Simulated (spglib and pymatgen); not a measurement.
Space group P2₁/c (No. 14); a = 6.857 Å, b = 6.920 Å, c = 6.748 Å, α = γ = 90.00°, β = 108.87°

| atom | site | symmetry | x | y | z |
|---|---|---|---|---|---|
| Tb | 4e | 1 | 0.1910 | 0.8304 | 0.0626 |
| Si | 4e | 1 | 0.0909 | 0.0458 | 0.3697 |
| Si | 4e | 1 | 0.4942 | 0.1312 | 0.1271 |
| Mo | 2d | -1 | 0.5000 | 0.0000 | 0.5000 |
| Mo | 4e | 1 | 0.2509 | 0.3378 | 0.2486 |

### Question
Expand the sites to the full conventional cell.

### Answer
18 atoms, in fractional coordinates:

```json
[
 {"atom": "Tb", "x": "0.1910", "y": "0.6696", "z": "0.5626"},
 {"atom": "Tb", "x": "0.1910", "y": "0.8304", "z": "0.0626"},
 {"atom": "Tb", "x": "0.8090", "y": "0.1696", "z": "0.9374"},
 {"atom": "Tb", "x": "0.8090", "y": "0.3304", "z": "0.4374"},
 {"atom": "Si", "x": "0.0909", "y": "0.0458", "z": "0.3697"},
 {"atom": "Si", "x": "0.0909", "y": "0.4542", "z": "0.8697"},
 {"atom": "Si", "x": "0.9091", "y": "0.5458", "z": "0.1303"},
 {"atom": "Si", "x": "0.9091", "y": "0.9542", "z": "0.6303"},
 {"atom": "Si", "x": "0.4942", "y": "0.1312", "z": "0.1271"},
 {"atom": "Si", "x": "0.4942", "y": "0.3688", "z": "0.6271"},
 {"atom": "Si", "x": "0.5058", "y": "0.6312", "z": "0.3729"},
 {"atom": "Si", "x": "0.5058", "y": "0.8688", "z": "0.8729"},
 {"atom": "Mo", "x": "0.5000", "y": "0.0000", "z": "0.5000"},
 {"atom": "Mo", "x": "0.5000", "y": "0.5000", "z": "0.0000"},
 {"atom": "Mo", "x": "0.2509", "y": "0.1622", "z": "0.7486"},
 {"atom": "Mo", "x": "0.2509", "y": "0.3378", "z": "0.2486"},
 {"atom": "Mo", "x": "0.7491", "y": "0.6622", "z": "0.7514"},
 {"atom": "Mo", "x": "0.7491", "y": "0.8378", "z": "0.2514"}
]
```

Coordinates from mp-1190079 of the Materials Project (computed, not measured). (spglib and pymatgen; tolerance 0.01 Å.)
